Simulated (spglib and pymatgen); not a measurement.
# Lu2Co3Si5: one structure

This cell was written in a non-standard basis with a shifted origin.

```
Lu2Co3Si5
1.0
    2.70759     5.62824     4.74917
   -2.56595     0.00000     4.74917
   13.11303     0.00000    -4.74917
Co Lu Si
6 4 10
Direct
  0.27850   0.15785   0.25535
  0.55066   0.72460   0.71766
  0.83574   0.82199   0.97673
  0.83574   0.77197   0.17351
  0.56358   0.20522   0.71120
  0.27850   0.10783   0.45213
  0.28174   0.84502   0.58444
  0.83250   0.08480   0.84442
  0.83250   0.51888   0.30906
  0.28174   0.41094   0.11980
  0.75304   0.50254   0.78162
  0.75304   0.33952   0.45132
  0.36120   0.42728   0.64724
  0.13170   0.35304   0.92714
  0.01290   0.03124   0.48654
  0.98254   0.57678   0.50172
  0.53294   0.25118   0.22652
  0.58130   0.67864   0.20234
  0.10134   0.89858   0.94232
  0.36120   0.59030   0.97754
```

Q: Determine the space group and list the independent atoms.

A: Monoclinic, point group 2/m, Pearson symbol mS40; the primitive cell holds 20 atoms. Sites, in one of the equivalent choices of origin:

Space group C2/c (No. 15); a = 10.5471 Å, b = 11.2565 Å, c = 5.3980 Å, α = 90.00°, β = 118.38°, γ = 90.00°

| atom | site | symmetry | x | y | z |
|---|---|---|---|---|---|
| Lu | 8f | 1 | 0.2323 | 0.3623 | 0.2347 |
| Co | 4e | 2 | 0.0000 | 0.0032 | 0.7500 |
| Co | 8f | 1 | 0.0984 | 0.6393 | 0.1266 |
| Si | 4e | 2 | 0.0000 | 0.2279 | 0.2500 |
| Si | 4e | 2 | 0.0000 | 0.4879 | 0.2500 |
| Si | 4e | 2 | 0.0000 | 0.2127 | 0.7500 |
| Si | 8f | 1 | 0.1651 | 0.0980 | 0.1664 |

Coordinates from mp-15826 of the Materials Project (computed, not measured). By spglib and pymatgen, symprec 0.01 Å.
